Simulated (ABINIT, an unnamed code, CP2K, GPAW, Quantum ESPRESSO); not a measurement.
## Code comparison for YCoC₂ (P1, 4 atoms in the cell)

Self-consistent single point.

```
CELL_PARAMETERS angstrom
      3.57476     0.00000     0.00000
      0.00000     2.23885     2.98196
      0.00000    -2.23885     2.98196
ATOMIC_POSITIONS crystal
  Y  0.00729 0.99534 0.99574
  Co 0.49476 0.61852 0.60551
  C  0.49864 0.44946 0.15570
  C  0.49931 0.15667 0.46304
```

All programs got the same cell, k-point mesh and kind of occupations (in the unnamed code's words: kpoints.mp_grid.grid = 6 6 6; scf.occupations.method = fermi_dirac; scf.occupations.width = 0.136 eV); potentials, basis and cutoffs are each program's usual ones.

| code | model | pressure (GPa) | largest force (eV/Å) | cutoff |
|---|---|---|---|---|
| GPAW | LDA (Perdew-Wang 92), GPAW PAW datasets LDA (gpaw-data 1.0.1) | – | 1.744 | 950 eV |
| ABINIT | LDA (PW92), PAW (JTH v2.0 LDA PAW) | -6.59 | 1.722 | 30 Ha |
| CP2K | LDA (Pade form), GPW, DZVP-MOLOPT-SR-GTH basis, GTH-PADE potentials (GTH_POTENTIALS) | -6.89 | 1.765 | grid 600 Ry |
| unnamed code | LDA (PW92), PAW files made with PBE | -6.69 | 1.700 | 420 eV |
| Quantum ESPRESSO | LDA (PZ), GBRV 1.5 ultrasoft (LDA) pseudopotentials | -6.59 | 1.791 | 50 Ry |

Size of the force on each atom (eV/Å): Sizes of forces hide their directions.

| code | Y1 | Co2 | C3 | C4 |
|---|---|---|---|---|
| GPAW | 0.214 | 0.963 | 1.744 | 1.237 |
| ABINIT | 0.217 | 0.927 | 1.722 | 1.213 |
| CP2K | 0.210 | 0.983 | 1.765 | 1.268 |
| unnamed code | 0.216 | 0.910 | 1.700 | 1.189 |
| Quantum ESPRESSO | 0.213 | 0.918 | 1.791 | 1.268 |

A dash marks a value that a program does not give, or that is left out as unsure.

The spread over the programs that give each value: pressure within 0.30 GPa; largest force within 0.091 eV/Å.

The starting cell comes from a database of computed structures (which also holds hypothetical and non-ambient phases and stackings), without a prior relaxation at this level. Its atoms were displaced at random from the sites of space group no. 38. On the unnamed code's run: Spin polarisation is off. In the base run, with a pressure of about -6 GPa the cell is away from its equilibrium volume at this level. In the base run, forces exceed 1 eV/Å.

### Question
Why do the programs differ, and what cannot be compared?

### Answer
Differences of this kind can come from the potentials, where these differ, and from what each basis and cutoff leave unconverged. The valence holds different numbers of electrons (GPAW 28, ABINIT 36, CP2K 36, the unnamed code 36, Quantum ESPRESSO 36). The zero of total energies and Fermi levels follows the potentials and each program's conventions, so they are not compared here. CP2K uses small atom-centred bases, whose incompleteness enters pressures, forces and empty levels differently from a plane-wave cutoff. The unnamed code's pressure is given at a fixed set of plane waves, as the other plane-wave codes print theirs; with its correction for the finite basis it is -6.48 GPa (the shift of 0.21 GPa shows how far the cutoff is from converged). The pressure of GPAW is left out: its cutoff lies under the one at which its stress was checked. The same LDA comes in different parametrisations, which differ slightly. In the force vectors, CP2K (by 0.087) lies more than 0.08 eV/Å from the median of the plane-wave programs.

Keys are those of the unnamed code.
